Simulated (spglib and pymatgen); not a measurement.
Space group Pnnm (No. 58); a = 5.032 Å, b = 5.600 Å, c = 6.939 Å, α = β = γ = 90.00°

```
atom  site  symmetry       x       y       z
----  ----  --------  ------  ------  ------
B       8h         1  0.3469  0.0929  0.2919
B       4g       ..m  0.1480  0.7710  0.0000
B       4g       ..m  0.1642  0.0077  0.5000
B       8h         1  0.1607  0.2808  0.1253
B       4g       ..m  0.3301  0.0195  0.0000
```

The cell is strained by +3 % along [111]; perpendicular directions and fractional coordinates are kept.

What space group results, and how do the sites split?

Triclinic, point group -1 (order 2, from 8), Pearson symbol aP28. (No energy is implied.) Sites in one of the equivalent settings:

Space group P-1 (No. 2); a = 5.0685 Å, b = 5.6504 Å, c = 7.0352 Å, α = 88.74°, β = 88.86°, γ = 89.08°

| atom | site | symmetry | x | y | z |
|---|---|---|---|---|---|
| B | 2i | 1 | 0.3469 | 0.0929 | 0.7081 |
| B | 2i | 1 | 0.3469 | 0.0929 | 0.2919 |
| B | 2i | 1 | 0.1531 | 0.5929 | 0.2081 |
| B | 2i | 1 | 0.8469 | 0.4071 | 0.2081 |
| B | 2i | 1 | 0.1480 | 0.7710 | 0.0000 |
| B | 2i | 1 | 0.3520 | 0.2710 | 0.5000 |
| B | 2i | 1 | 0.1642 | 0.0077 | 0.5000 |
| B | 2i | 1 | 0.3358 | 0.5077 | 0.0000 |
| B | 2i | 1 | 0.3393 | 0.7807 | 0.3747 |
| B | 2i | 1 | 0.6607 | 0.2192 | 0.3747 |
| B | 2i | 1 | 0.1607 | 0.2808 | 0.8747 |
| B | 2i | 1 | 0.1607 | 0.2807 | 0.1253 |
| B | 2i | 1 | 0.1699 | 0.5195 | 0.5000 |
| B | 2i | 1 | 0.3301 | 0.0195 | 0.0000 |

The structure is the DFT-relaxed one (GGA, GGA+U or r2SCAN) of Materials Project entry mp-1193675. Worked out with spglib and pymatgen to 0.01 Å.
